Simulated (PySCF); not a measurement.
Gas-phase reaction: SiHF + F₂O → SiF₃OH

Energies from PySCF, thermal terms from the rigid-rotor harmonic-oscillator model, ideal gas at 1 bar. † marks an energy on the PBE0/def2-TZVP geometry and frequencies; other levels use their own. CCSD(T) freezes the core. 6-31G* has spherical d functions here. All species are closed-shell singlets. SiHF, SiF₃OH: computed as isolated molecules; such fragments, hydroxides, amides, oligomers or adducts are transient or little studied in the gas. CCSD(T) isn't extrapolated to the basis-set limit; its ΔH°(298 K) is -1322.9 kJ in def2-SVP and -1400.9 kJ in def2-TZVPP. The harmonic model lacks anharmonicity and excited electronic states, which grow with temperature; levels with a mode under 35 cm⁻¹ are left out. Internal rotation in SiF₃OH is treated as a harmonic vibration of one conformer, which makes the entropy rough.

ΔH° and ΔS° at 298 K: CCSD(T)/def2-TZVPP† -1401 kJ, -169 J/K; HF/6-31G* -1428 kJ, -166 J/K; M06-2X/def2-TZVP† -1434 kJ, -169 J/K; PBE/def2-TZVP† -1288 kJ, -169 J/K; PBE0/def2-QZVP† -1380 kJ, -169 J/K.

### Question
With the heat capacities included, give log10 K (1 bar) at 500, 1200, 1400, 1800, 2000 K from CCSD(T)/def2-TZVPP†, HF/6-31G*, M06-2X/def2-TZVP†, PBE/def2-TZVP†, PBE0/def2-QZVP†.

### Answer
```tsv
T (K)	CCSD(T)/def2-TZVPP†	HF/6-31G*	M06-2X/def2-TZVP†	PBE/def2-TZVP†	PBE0/def2-QZVP†
500	137.6	140.6	141.0	125.7	135.4
1200	52.5	53.8	53.9	47.5	51.6
1400	43.8	45.0	45.1	39.6	43.1
1800	32.3	33.3	33.3	29.1	31.7
2000	28.3	29.2	29.2	25.4	27.8
```
